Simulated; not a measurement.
Time series of an NVE run of composition Al13Cu3, cell Al52Cu12, held well above this temperature first [in the run: it was liquid; density 3.31 g/cm³]. All values below come from PBEsol (plane waves, PAW). Free energies are counted from the first row's. On the run's last frame a denser k-mesh moved the forces by 0.075 eV/Å rms, the static pressure by 0.11 GPa and the free energy by 17 meV/atom, which is about how far such values are converged.

| t (fs) | F − F0 (eV) | E_kin (eV) | P (GPa) |
|---|---|---|---|
| 0.0 | 0.000 | 7.266 | -0.25 |
| 90.0 | -0.037 | 7.302 | -0.34 |
| 180.0 | -0.288 | 7.550 | -0.04 |
| 270.0 | 0.857 | 6.408 | -0.13 |
| 360.0 | -0.974 | 8.240 | -0.76 |
| 450.0 | -0.290 | 7.555 | 0.02 |
| 540.0 | -0.638 | 7.902 | -0.65 |
| 630.0 | 0.485 | 6.781 | 0.47 |
| 720.0 | 0.192 | 7.073 | 0.14 |
| 810.0 | -0.126 | 7.390 | -0.47 |
| 900.0 | -0.100 | 7.365 | -0.04 |
| 990.0 | 0.235 | 7.031 | -0.13 |
| 1080.0 | 0.242 | 7.023 | -0.09 |
| 1170.0 | 0.631 | 6.634 | 0.62 |
| 1260.0 | 0.169 | 7.098 | 0.30 |
| 1350.0 | -1.072 | 8.334 | -0.22 |
| 1440.0 | 0.219 | 7.044 | 0.27 |
| 1530.0 | -0.199 | 7.463 | -0.41 |
| 1620.0 | -1.076 | 8.338 | -0.74 |
| 1710.0 | -0.553 | 7.815 | -0.47 |
| 1800.0 | -1.236 | 8.498 | -0.68 |
| 1890.0 | -0.087 | 7.353 | -0.50 |
| 1980.0 | -0.469 | 7.733 | -0.23 |
| 2070.0 | -0.383 | 7.646 | -0.76 |
| 2160.0 | -0.486 | 7.748 | -0.82 |
| 2250.0 | -1.394 | 8.658 | -0.71 |
| 2340.0 | -0.592 | 7.855 | -0.18 |
| 2430.0 | 0.063 | 7.201 | -0.18 |
| 2520.0 | -0.122 | 7.386 | 0.07 |
| 2610.0 | 0.105 | 7.156 | 0.38 |
| 2700.0 | 0.097 | 7.168 | 0.05 |
| 2790.0 | -0.303 | 7.568 | 0.13 |
| 2880.0 | -0.499 | 7.763 | 0.15 |
| 2970.0 | -0.902 | 8.165 | -0.27 |
| 3060.0 | -0.219 | 7.481 | -0.87 |
| 3150.0 | 0.023 | 7.241 | 0.07 |
| 3240.0 | -0.428 | 7.689 | -0.27 |
| 3330.0 | -0.490 | 7.751 | -0.29 |
| 3420.0 | -0.262 | 7.525 | -0.03 |
| 3510.0 | 0.167 | 7.096 | 0.24 |
| 3600.0 | -0.546 | 7.810 | 0.14 |
| 3690.0 | -0.292 | 7.555 | -0.08 |
| 3780.0 | -1.118 | 8.379 | -0.15 |
| 3870.0 | 0.180 | 7.083 | 0.01 |
| 3960.0 | -1.121 | 8.381 | -0.22 |
| 4050.0 | -0.448 | 7.709 | -0.34 |
| 4140.0 | -0.280 | 7.544 | -0.51 |
| 4230.0 | -0.069 | 7.331 | -0.87 |
| 4320.0 | -1.258 | 8.519 | -0.17 |
| 4410.0 | -0.583 | 7.844 | -0.23 |
| 4500.0 | 1.571 | 5.694 | 0.47 |
| 4590.0 | -0.196 | 7.459 | 0.04 |
| 4680.0 | -0.636 | 7.897 | -0.21 |
| 4770.0 | 0.008 | 7.254 | -0.08 |
| 4860.0 | 0.156 | 7.107 | -0.06 |
| 4950.0 | 0.049 | 7.214 | -0.10 |
| 5040.0 | 0.163 | 7.101 | -0.07 |
| 5130.0 | 1.129 | 6.136 | -0.20 |
| 5220.0 | 0.526 | 6.737 | 0.02 |
| 5310.0 | -0.867 | 8.128 | -0.55 |
| 5400.0 | -0.960 | 8.222 | -0.68 |
| 5490.0 | -0.247 | 7.509 | -0.26 |
| 5580.0 | 0.026 | 7.235 | -0.23 |
| 5670.0 | -0.706 | 7.967 | -0.34 |
| 5760.0 | 0.098 | 7.165 | -0.58 |
| 5850.0 | 0.287 | 6.975 | 0.08 |
| 5940.0 | -0.347 | 7.607 | 0.08 |

Question: Estimate the mean temperature and pressure of the run and judge its energy conservation.

Answer: With 3N − 3 = 189 degrees of freedom, T = 2⟨E_kin⟩/((3N − 3)k_B) = 930 ± 7 K over all steps; mean pressure -0.20 ± 0.06 GPa; F + E_kin drifts by -0.01 meV/atom per ps, negligible against the kinetic energy of 120 meV/atom.
